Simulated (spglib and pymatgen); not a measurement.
**NdSb2 in Cmce**

Space group Cmce (No. 64); a = 6.2816 Å, b = 6.1230 Å, c = 18.5631 Å, α = β = γ = 90.00°

| atom | site | symmetry | x | y | z |
|---|---|---|---|---|---|
| Nd | 8f | m.. | 0.0000 | 0.1386 | 0.3883 |
| Sb | 8f | m.. | 0.0000 | 0.1333 | 0.0619 |
| Sb | 8e | .2. | 0.2500 | 0.3733 | 0.2500 |

Do the factor-group analysis of the Γ-point phonons.

Point group mmm, 12 atoms in the primitive cell, 36 modes. Γ = 5Ag + 4B1g + 3B2g + 6B3g + 3Au + 6B1u + 5B2u + 4B3u. Acoustic: B1u + B2u + B3u. IR active: 5B1u + 4B2u + 3B3u. Raman active: 5Ag + 4B1g + 3B2g + 6B3g. Silent: 3Au. (Labels as in phonopy's character tables, standard setting.)

State what symmetry allows for the dielectric, piezoelectric and elastic tensors.


- Point group = mmm
- Centre of inversion = yes
- Chiral (Sohncke) group = no
- Spontaneous polarisation = forbidden
- Dielectric tensor = 3 independent; non-zero ε11, ε22, ε33
- Piezoelectric tensor = all zero
- Elastic tensor = 9 independent; non-zero C11, C12, C13, C22, C23, C33, C44, C55, C66

(Cartesian frame: a along x, b in the xy plane; Voigt indices.)

Structure: Materials Project mp-1102139, relaxed with DFT. Analysis: spglib and pymatgen, 0.01 Å.
